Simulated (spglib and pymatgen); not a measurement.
Eu(BC)₂: tetragonal, a = 3.8186 Å, b = 3.8186 Å, c = 7.8365 Å, α = 90.00°, β = 90.00°, γ = 90.00°.

Question: Compute d for (-2 1 1) and (-2 2 1) and their interplanar angle.

Answer: d(-2 1 1) = 1.669 Å, d(-2 2 1) = 1.330 Å, angle between normals 18.3°; both lie in the zone [-1 0 -2].

Question: Compute d for (131) and (-1 2 0) and their interplanar angle.

Answer: d(131) = 1.193 Å, d(-1 2 0) = 1.708 Å, angle between normals 45.7°; both lie in the zone [-2 -1 5].

Question: Give the spacings of the planes (320) and (-1 1 0) and the angle between them.

Answer: d(320) = 1.059 Å, d(-1 1 0) = 2.700 Å, angle between normals 101.3°; both lie in the zone [001].

Coordinates from mp-1079886 of the Materials Project (computed, not measured). By spglib and pymatgen, symprec 0.01 Å.
